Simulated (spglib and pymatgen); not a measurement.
```
CELL_PARAMETERS angstrom
     -2.89669     2.89669     6.07995
      2.89669    -2.89669     6.07995
      2.89669     2.89669    -6.07995
ATOMIC_POSITIONS crystal
  Na 0.00000 0.00000 0.00000
  Na 0.75000 0.25000 0.50000
  La 0.25000 0.75000 0.50000
  La 0.50000 0.50000 0.00000
  S  0.48692 0.98692 0.50000
  S  0.73692 0.73692 0.00000
  S  0.26308 0.26308 0.00000
  S  0.01308 0.51308 0.50000
```

Problem. Convert this structure to an XYZ file.

Solution. 
```xyz
8
Lattice="-2.8967 2.8967 6.0800 2.8967 -2.8967 6.0800 2.8967 2.8967 -6.0800" Properties=species:S:1:pos:R:3 pbc="T T T"
Na     0.0000     0.0000     0.0000
Na     0.0000     2.8967     3.0400
La     2.8967     0.0000     3.0400
La     0.0000     0.0000     6.0800
S      2.8967     0.0000     5.9209
S      0.0000     0.0000     8.9609
S      0.0000     0.0000     3.1990
S      2.8967     0.0000     0.1591
```

The structure is the DFT-relaxed one (GGA, GGA+U or r2SCAN) of Materials Project entry mp-675230. Analysis: spglib and pymatgen, 0.01 Å.
